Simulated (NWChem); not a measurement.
|  | SMILES | formula | geometry optimised at |
|---|---|---|---|
| A | O=C1CC(=O)[SiH2]1 | C3H4O2Si | PBE-D3(BJ)/def2-SVP |
| B | [SiH2](Cl)C(C)=O | C2H5ClOSi | B3LYP/6-31G* (spherical d) |
| C | CN1[SiH2]C=C1 | C3H7NSi | PBE0/def2-SVP |
| D | F[SiH2]N[SiH2]F | Si2NH5F2 | PBE0/def2-SVP |

Q: Rank by solvation free energy in water, lowest first, as NWChem gives it at M05-2X/def2-SVP with SMD on gas-phase geometries. Flexible species stand in one conformer each, which need not be the lowest.

A: A (-5.0 kcal/mol), B (-2.0 kcal/mol), D (-1.1 kcal/mol), C (0.5 kcal/mol)
